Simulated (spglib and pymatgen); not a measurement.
# MnHO2 in Pmn2₁

Space group Pmn2₁ (No. 31); a = 2.893 Å, b = 4.440 Å, c = 5.237 Å, α = β = γ = 90.00°

| atom | site | symmetry | x | y | z |
|---|---|---|---|---|---|
| Mn | 2a | m.. | 0.0000 | 0.7725 | 0.0121 |
| H | 2a | m.. | 0.5000 | 0.3109 | 0.0280 |
| O | 2a | m.. | 0.0000 | 0.4963 | 0.6341 |
| O | 2a | m.. | 0.0000 | 0.9924 | 0.3796 |

Problem. List all atoms of the conventional cell.

Solution. 8 atoms, in fractional coordinates:

```json
[
 {"atom": "Mn", "x": "0.0000", "y": "0.7725", "z": "0.0121"},
 {"atom": "Mn", "x": "0.5000", "y": "0.2275", "z": "0.5121"},
 {"atom": "H", "x": "0.0000", "y": "0.6891", "z": "0.5280"},
 {"atom": "H", "x": "0.5000", "y": "0.3109", "z": "0.0280"},
 {"atom": "O", "x": "0.0000", "y": "0.4963", "z": "0.6341"},
 {"atom": "O", "x": "0.5000", "y": "0.5037", "z": "0.1341"},
 {"atom": "O", "x": "0.0000", "y": "0.9924", "z": "0.3796"},
 {"atom": "O", "x": "0.5000", "y": "0.0076", "z": "0.8796"}
]
```

Coordinates from mp-626068 of the Materials Project (computed, not measured). (spglib and pymatgen; tolerance 0.01 Å.)
